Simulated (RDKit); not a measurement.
Input file for RDKit: MMFF94 on CH3Br (SMILES CBr).

```python
from rdkit import Chem
from rdkit.Chem import AllChem, rdDetermineBonds

blocks = [
'''5

C    -0.91917140    1.03794610    3.47662435
Br   -0.75886046   -0.90276770    3.26577355
H    -0.75404785    1.48079990    2.50045832
H    -0.16466306    1.35249315    4.18897262
H    -1.91822139    1.24513920    3.84356078
''',
]
mol = None
for b in blocks:
    f = Chem.MolFromXYZBlock(b)
    rdDetermineBonds.DetermineBonds(f, charge=0)
    mol = f if mol is None else Chem.CombineMols(mol, f)
Chem.SanitizeMol(mol)
print(Chem.MolToSmiles(Chem.RemoveHs(mol)))
ff = AllChem.MMFFGetMoleculeForceField(mol, AllChem.MMFFGetMoleculeProperties(mol), nonBondedThresh=100.0, ignoreInterfragInteractions=False)
e = ff.CalcEnergy()
print(f'MMFF94 energy {e:.6f} kcal/mol')
```

Program output:

```
CBr
MMFF94 energy 0.389338 kcal/mol
```

The run finished.

Cost: roughly 0.03 core-seconds.
